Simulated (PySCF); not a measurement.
Gas-phase reaction: SiF3NH2 + SiH2Cl2 ⇌ SiH2ClNH2 + SiF3 + Cl

Computed with PySCF and rigid-rotor harmonic-oscillator thermochemistry at 1 bar. † marks an energy on the PBE0/def2-TZVP geometry and frequencies. CCSD(T) freezes the core. Open shells (unrestricted): SiF3 (multiplicity 2), Cl (multiplicity 2); the rest are closed-shell singlets. Spin-orbit splitting is ignored; it lowers the true energy and changes the entropy of Cl. SiF3NH2, SiH2ClNH2: computed as isolated molecules; such fragments, hydroxides, amides, oligomers or adducts are transient or little studied in the gas. CCSD(T) isn't extrapolated to the basis-set limit.

ωB97X-V/def2-TZVP† gives ΔH°(298 K) = 513 kJ.

**Question.** What do BLYP/def2-TZVP†, LDA/def2-TZVP†, CCSD(T)/def2-SVP† give?

**Answer.** BLYP/def2-TZVP†: 465 kJ; LDA/def2-TZVP†: 560 kJ; CCSD(T)/def2-SVP†: 477 kJ. For scale, ΔH°(298 K) is 513 kJ at this level, 521 kJ at ωB97M-V/def2-TZVP†, and runs from 395 to 560 kJ over the 20 levels computed.
